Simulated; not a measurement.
A thermal frame of TiO2 (rutile type), cell Ti24O48, with the crystal as the starting point [in the run: it stayed crystalline; mean temperature 1912 K (target 1950 K); density 4.00 g/cm³, volume +6 % from the start crystal's; under uneven stress (diagonal components 1.8 GPa apart)], from MD with r2SCAN at 1950 K. Computed with r2SCAN (plane waves, PAW).

plane-wave cutoff: 500 eV
k-points: Γ only
Fermi-Dirac width: 0.168 eV
spin: not polarised; no spin-orbit coupling

A check of the k-sampling: on the last frame of the same run a denser mesh moved the r2SCAN forces by 0.027 eV/Å rms, the static pressure by -0.04 GPa and the free energy by -3 meV/atom.

```xyz
72
Lattice="9.3122 0.0000 0.0000 0.0000 9.3521 0.0000 0.0000 0.0000 9.1298" Properties=species:S:1:pos:R:3:forces:R:3 pbc="T T T"
O     1.0393    1.4555   -0.1456   2.380   2.235  -0.739
O     3.5373    1.0747    1.4990  -0.379   1.157   1.419
O     0.9256    4.1604    1.7085   0.654  -0.874  -0.910
O     3.1538    3.4446    0.0764  -0.906   0.933   0.266
Ti   -0.2701    0.1416    0.0562   1.258   1.368   1.300
Ti    2.7058    2.8073    1.7030  -1.587  -0.709   0.612
O     1.2166    2.0613    3.2507   0.048  -2.612  -3.022
O     3.7337    1.2313    4.8282  -2.192   0.764  -1.546
O     0.8487    4.1275    4.6075   3.356  -3.748   3.535
O     3.3416    3.4228    3.3117  -0.138   0.180  -1.707
Ti    0.2393    0.3083    3.2310  -1.732  -0.345  -1.176
Ti    2.1141    2.5136    4.6563   3.168   0.175   1.992
O     1.3092    1.6209    6.0393   1.300  -0.174   1.352
O     3.7219    1.4135    8.0629  -0.013  -1.540  -2.842
O     0.8241    3.6109    7.3007  -0.206   1.975   1.012
O     3.3518    3.4686    6.0068  -1.000  -0.210   0.594
Ti    0.0213    0.1673    6.0798  -0.717  -0.229   0.329
Ti    2.1813    2.4484    7.7750  -2.049  -0.423   1.232
O     1.1976    6.4530   -0.1780  -1.059  -2.476   3.050
O     3.9239    5.7823    1.5515  -1.678   0.478   0.575
O     0.8858    8.5650    1.4467   0.978   0.593   1.051
O     3.0821    8.1608    0.0608   0.788  -0.250  -0.336
Ti   -0.5726    4.9237    0.0384   2.946   1.480   3.469
Ti    2.3344    7.3562    1.5485  -1.534   0.927   0.346
O     1.1251    6.6303    3.0084   1.557  -2.014   1.174
O     3.7083    5.6576    4.5315   0.076  -0.140  -0.411
O     1.0679    8.7102    4.6249  -1.701   0.812   0.005
O     3.0887    8.0640    3.2191   0.809   0.296  -1.476
Ti    0.4180    4.9604    3.2492  -3.611   3.583  -7.305
Ti    2.5579    7.0369    4.6375  -0.965   2.388   0.565
O     1.2929    6.2344    6.0204  -1.770  -1.532  -1.829
O     3.5822    5.7704    7.4673   0.638   0.151   1.031
O     0.8547    8.7066    7.5761  -0.645  -0.170  -0.665
O     3.1482    7.8778    6.2121   0.135   1.398  -1.204
Ti   -0.1100    4.7193    6.1163  -0.439  -0.495   1.834
Ti    1.7437    7.0633    7.4724   3.678   2.609   0.612
O     6.0111    1.4636    0.1774   1.147   0.941  -1.219
O     8.3209    0.8165    1.5945   0.365   1.049   0.311
O     5.4514    3.7500    1.7002  -2.184   1.618  -0.992
O     7.4321    3.7518    0.0583   0.371  -3.058  -0.069
Ti    4.3633    0.1648    0.0353   0.716  -0.102   1.586
Ti    6.7830    2.6744    1.5730   0.650  -3.317  -0.097
O     5.9221    1.5973    2.9424  -0.299  -0.940   1.159
O     8.6534    1.2837    4.6768  -1.291  -1.847  -1.328
O     5.7500    4.1413    4.5861  -0.845  -0.766   0.695
O     7.6128    3.2872    3.0161   2.961   1.340   0.426
Ti    4.7463    0.2247    3.1294  -0.289   0.131   0.739
Ti    7.0300    2.7264    4.5983  -1.660  -2.268   0.521
O     6.1222    1.6529    6.2278  -1.288   0.472   0.232
O     8.1551    1.0005    7.6267   0.594   0.279   0.544
O     5.3261    4.0062    7.8806   0.830  -0.407  -1.821
O     7.8531    3.3152    6.0149   1.074   1.313   1.630
Ti    4.4553    0.2833    6.1681   0.348   0.494  -2.961
Ti    6.9004    2.3727    7.8110  -2.124  -1.825  -2.055
O     5.9916    6.2642   -0.1776   0.337   1.441   0.610
O     8.1734    5.6714    1.6585  -0.005   0.837  -1.753
O     5.2631    8.5017    1.7160   1.609  -0.149  -0.953
O     7.9242    7.9226    0.2179   0.399   0.447  -2.736
Ti    4.4537    5.1567   -0.1464  -0.777  -1.407  -1.904
Ti    6.9800    7.3412    1.4555  -1.423  -1.863   3.715
O     6.1340    6.2086    3.1054  -0.373   0.462  -0.038
O     8.3213    5.6180    4.6389   0.410  -0.020  -0.242
O     5.3109    8.8217    4.7195   0.752  -0.490  -0.178
O     8.0042    8.0776    3.2387  -0.475   0.434  -0.946
Ti    4.8479    4.8846    2.9781   0.504   1.968   1.102
Ti    7.3165    7.0866    4.5878  -0.791   1.053  -1.228
O     5.9111    6.4825    5.7831  -1.140  -1.324   1.262
O     8.2050    5.3656    7.5359  -0.501   2.610  -0.807
O     5.3242    8.7747    7.5075   1.509  -2.516   2.579
O     7.7868    8.1081    6.1940  -0.255  -1.077  -0.273
Ti    4.5556    4.7602    5.9872  -0.383  -1.503   1.687
Ti    6.3207    7.1428    7.3274   2.081   2.429   0.616
```

```yaml
free energy on this k-sampling (the code's own zero, frozen cores included): -87493.2 eV
static pressure (no kinetic part): 0.45 GPa
rms_force_component: 1.562 eV/Å
largest_force: 8.90 eV/Å on atom 29
Kohn-Sham gap at the supercell's Γ point: 2.28 eV
```

Static stress tensor (GPa, compression positive):
```
 0.06  -0.61   0.75
-0.61   1.92  -0.65
 0.75  -0.65  -0.63
```
